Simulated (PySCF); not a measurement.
Gas-phase reaction: 3 SiH3 + Si3O3 = (H2SiO)3 + 3 SiH

Energies from PySCF, thermal terms from the rigid-rotor harmonic-oscillator model, ideal gas at 1 bar. † marks an energy on the PBE0/def2-TZVP geometry and frequencies; other levels use their own. MP2 freezes the core. Open shells (unrestricted): SiH3 (multiplicity 2), SiH (multiplicity 2); the rest are closed-shell singlets. Spin-orbit splitting is ignored; it lowers the true energy and changes the entropy of SiH. Si3O3, (H2SiO)3: computed as isolated molecules; such fragments, hydroxides, amides, oligomers or adducts are transient or little studied in the gas. MP2 isn't extrapolated to the basis-set limit.

MP2/def2-SVP† gives ΔH°(298 K) = 101 kJ.

What do PBE0/def2-SVP†, PBE0/def2-TZVP, M06-2X/def2-TZVP† give?

PBE0/def2-SVP†: 124 kJ; PBE0/def2-TZVP: 112 kJ; M06-2X/def2-TZVP†: 103 kJ. For scale, ΔH°(298 K) is 101 kJ at this level, 108 kJ at ωB97M-V/def2-TZVP†, and runs from 11 to 169 kJ over the 18 levels computed.
